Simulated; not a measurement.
Zero-point energy: PBE against PBE0 for 16 period-3 main-group species (kcal/mol; each level at its own relaxed geometries; where no basis is named, def2-TZVP; DFT functionals carry a dispersion term only where D3 is named).

```tsv
species	quantity	PBE
disilylmethane, singlet	harmonic zero-point energy	46.54
Cl2H2OSi2, Cl[Si@@H]1O[Si@@H]1Cl (Cs), singlet	harmonic zero-point energy	15.56
[H7OSi2]+ (SMILES [SiH3][OH+][SiH3]), singlet	harmonic zero-point energy	40.10
Si(Me)3(OH) (SMILES C[Si](C)(C)O), singlet	harmonic zero-point energy	75.85
H7NSi3 (SMILES N1[SiH2][SiH2][SiH2]1), singlet	harmonic zero-point energy	41.01
SiHCl3, singlet	harmonic zero-point energy	8.54
hexafluorodisilane (SMILES F[Si](F)(F)[Si](F)(F)F), singlet	harmonic zero-point energy	11.84
SiF(OH)3, singlet	harmonic zero-point energy	28.11
[Al(Me)2(NH3)]+, singlet	harmonic zero-point energy	67.29
Al2(mu-F)2F4, singlet	harmonic zero-point energy	10.75
Al(Me)3, singlet	harmonic zero-point energy	64.47
SiCl(OH)3, singlet	harmonic zero-point energy	27.23
SiH2(Me)2 (SMILES C[SiH2]C), singlet	harmonic zero-point energy	54.90
FHOSi2, bonds 1 F–Si, 1 H–Si, 2 O–Si (C1), singlet	harmonic zero-point energy	8.25
Si(Me)2 (SMILES C[Si]C), singlet	harmonic zero-point energy	43.14
Al2(mu-OH)2H4, singlet	harmonic zero-point energy	35.51
```

Problem. Predict the sign and size of the difference between PBE and PBE0 for these rows.

Solution. Over these rows PBE lies above PBE0 in 0 and below it in 16. Mean signed difference -1.18 kcal/mol (median -1.25), mean absolute 1.18 kcal/mol. Range: -2.22 (Si(Me)3(OH) (SMILES C[Si](C)(C)O), singlet) to -0.33 (SiHCl3, singlet); the mean absolute value is 3.2 % of the mean PBE0 value.

```tsv
species	quantity	PBE	PBE0	PBE − PBE0
disilylmethane, singlet	harmonic zero-point energy	46.54	47.94	-1.40
Cl2H2OSi2, Cl[Si@@H]1O[Si@@H]1Cl (Cs), singlet	harmonic zero-point energy	15.56	16.27	-0.71
[H7OSi2]+ (SMILES [SiH3][OH+][SiH3]), singlet	harmonic zero-point energy	40.10	41.49	-1.39
Si(Me)3(OH) (SMILES C[Si](C)(C)O), singlet	harmonic zero-point energy	75.85	78.07	-2.22
H7NSi3 (SMILES N1[SiH2][SiH2][SiH2]1), singlet	harmonic zero-point energy	41.01	42.47	-1.47
SiHCl3, singlet	harmonic zero-point energy	8.54	8.87	-0.33
hexafluorodisilane (SMILES F[Si](F)(F)[Si](F)(F)F), singlet	harmonic zero-point energy	11.84	12.44	-0.60
SiF(OH)3, singlet	harmonic zero-point energy	28.11	29.18	-1.07
[Al(Me)2(NH3)]+, singlet	harmonic zero-point energy	67.29	69.25	-1.96
Al2(mu-F)2F4, singlet	harmonic zero-point energy	10.75	11.24	-0.50
Al(Me)3, singlet	harmonic zero-point energy	64.47	66.27	-1.79
SiCl(OH)3, singlet	harmonic zero-point energy	27.23	28.26	-1.03
SiH2(Me)2 (SMILES C[SiH2]C), singlet	harmonic zero-point energy	54.90	56.46	-1.56
FHOSi2, bonds 1 F–Si, 1 H–Si, 2 O–Si (C1), singlet	harmonic zero-point energy	8.25	8.63	-0.38
Si(Me)2 (SMILES C[Si]C), singlet	harmonic zero-point energy	43.14	44.46	-1.32
Al2(mu-OH)2H4, singlet	harmonic zero-point energy	35.51	36.68	-1.17
```

PBE0 is itself an approximate functional, so these are differences between two approximations. How the rows were picked: each rests on the lowest structure that PBE0 found for a species, here main-group singlets alone, and only if it has the bonds drawn (isomer and cluster sets apart). 48 such values of this class stand on points that pass the checks (modes over 15 cm⁻¹, clear bonding, no singlet with degenerate open orbitals and, where defined, T1 under 0.022 for singlets or 0.03 for open shells and <S²> within 0.1 of the pure value); species with a large T1 in CCSD(T) are not taken. For 45 of them PBE reaches like points (same bonds, angles within 12°, torsions within 30°, angle sums at three-coordinate atoms within 8°) that pass too; the other 3 are left out, so the spread may be understated. These 16, one a species, are a random draw from those not tabulated elsewhere. Differences are taken before rounding.
